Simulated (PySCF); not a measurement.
Gas-phase reaction: CH3CCl3 ⇌ C2H3Cl + 2 Cl

Computed with PySCF and rigid-rotor harmonic-oscillator thermochemistry at 1 bar. † marks an energy on the PBE0/def2-TZVP geometry and frequencies. MP2 freezes the core. Open shells (unrestricted): Cl (multiplicity 2); the rest are closed-shell singlets. Spin-orbit splitting is ignored; it lowers the true energy and changes the entropy of Cl. MP2 isn't extrapolated to the basis-set limit.

MP2/def2-SVP† gives ΔH°(298 K) = 393 kJ.

### Question
What do r2SCAN/def2-TZVP†, LDA/def2-TZVP†, PBE/def2-TZVP† give?

### Answer
r2SCAN/def2-TZVP†: 420 kJ; LDA/def2-TZVP†: 554 kJ; PBE/def2-TZVP†: 426 kJ. For scale, ΔH°(298 K) is 393 kJ at this level, 423 kJ at ωB97M-V/def2-TZVP†, and runs from 202 to 554 kJ over the 20 levels computed.
